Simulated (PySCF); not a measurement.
Gas-phase reaction: (CH₃)₂Si + 4 (CH₃)₃Si ⇌ 5 CH₃SiH₃ + 3 C₃H₄ (allene)

Computed with PySCF and rigid-rotor harmonic-oscillator thermochemistry at 1 bar. † marks an energy on the PBE0/def2-TZVP geometry and frequencies; other levels use their own. MP2 freezes the core. Open shells (unrestricted): (CH₃)₃Si (multiplicity 2); the rest are closed-shell singlets. (CH₃)₂Si, (CH₃)₃Si: computed as isolated molecules; such fragments, hydroxides, amides, oligomers or adducts are transient or little studied in the gas. MP2 isn't extrapolated to the basis-set limit.

PBE/def2-TZVP† gives ΔH°(298 K) = 194 kJ.

### Question
What do PBE0/def2-TZVP, PBE0/def2-SVP†, MP2/def2-SVP† give?

### Answer
PBE0/def2-TZVP: 244 kJ; PBE0/def2-SVP†: 245 kJ; MP2/def2-SVP†: 189 kJ. For scale, ΔH°(298 K) is 194 kJ at this level, 164 kJ at ωB97M-V/def2-TZVP†, and runs from -375 to 278 kJ over the 19 levels computed.
